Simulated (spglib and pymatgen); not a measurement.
An unreduced description of a crystal follows.

```cif
data_Ni4P4S4
_chemical_formula_sum 'Ni4 P4 S4'
_space_group_name_H-M_alt 'P 1'
_space_group_IT_number 1
_cell_length_a 7.81890
_cell_length_b 5.52880
_cell_length_c 5.52880
_cell_angle_alpha 90.000
_cell_angle_beta 90.000
_cell_angle_gamma 135.000
loop_
_space_group_symop_operation_xyz
  'x, y, z'
loop_
_atom_site_label
_atom_site_type_symbol
_atom_site_fract_x
_atom_site_fract_y
_atom_site_fract_z
_atom_site_occupancy
Ni1 Ni 0.20266 0.84993 0.18132 1
Ni2 Ni 0.19018 0.32497 0.68132 1
Ni3 Ni 0.69018 0.83745 0.19380 1
Ni4 Ni 0.70266 0.33745 0.69380 1
P1 P 0.80751 0.05963 0.57647 1
P2 P 0.08533 0.83745 0.79865 1
P3 P 0.30751 0.33745 0.29865 1
P4 P 0.58533 0.11527 0.07647 1
S1 S 0.08528 0.33745 0.07642 1
S2 S 0.58528 0.61517 0.79870 1
S3 S 0.80756 0.55973 0.29870 1
S4 S 0.30756 0.83745 0.57642 1
```

Problem. Reduce this cell to its standard setting and name the space group.

Solution. Cubic, point group 23, Pearson symbol cP12; the primitive cell holds 12 atoms. Sites, in one of the equivalent choices of origin:

Space group P2₁3 (No. 198); a = 5.529 Å, b = 5.529 Å, c = 5.529 Å, α = 90.00°, β = 90.00°, γ = 90.00°

```csv
atom,site,symmetry,x,y,z
Ni,4a,.3.,0.0062,0.0062,0.0062
P,4a,.3.,0.6111,0.6111,0.6111
S,4a,.3.,0.3889,0.3889,0.3889
```

Coordinates from mp-505820 of the Materials Project (computed, not measured). (spglib and pymatgen; tolerance 0.01 Å.)
